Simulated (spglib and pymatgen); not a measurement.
Simulated powder pattern, Co Kα, λ = 1.79026 Å (kinematic, ideal powder, no thermal factors, no anomalous dispersion; the 14 strongest lines at most, above 1 %, up to 2θ = 90°):

```tsv
2θ (°)	I/Imax (%)
12.78	31
16.82	53
19.10	42
25.66	79
26.41	33
29.22	74
30.08	40
30.23	100
31.44	88
35.31	61
35.76	33
40.33	42
48.71	39
52.06	37
```

Task: To which candidate does the pattern belong?
(A) Ga3Te3Cl, Pnma (No. 62), a = 10.9632 Å, b = 4.1148 Å, c = 19.2080 Å, α = β = γ = 90.00°
(B) Nb(Te2I3)2, P-1 (No. 2), a = 8.3247 Å, b = 11.5273 Å, c = 12.3479 Å, α = 111.46°, β = 107.39°, γ = 98.42°
(C) GaTeI7, Pc (No. 7), a = 7.4153 Å, b = 7.2758 Å, c = 16.5313 Å, α = γ = 90.00°, β = 103.36°
(D) Ga3Te3Br, Pnma (No. 62), a = 11.1248 Å, b = 4.1166 Å, c = 19.4962 Å, α = β = γ = 90.00°

Result: C, GaTeI7, Pc (No. 7), a = 7.4153 Å, b = 7.2758 Å, c = 16.5313 Å, α = γ = 90.00°, β = 103.36°

Other candidates: Nb(Te2I3)2, DFT-relaxed, Materials Project mp-570873; Ga3Te3Cl, DFT-relaxed, Materials Project mp-1212726; Ga3Te3Br, DFT-relaxed, Materials Project mp-1212718.

Structure: Materials Project mp-29541, relaxed with DFT. (spglib and pymatgen; tolerance 0.01 Å.)
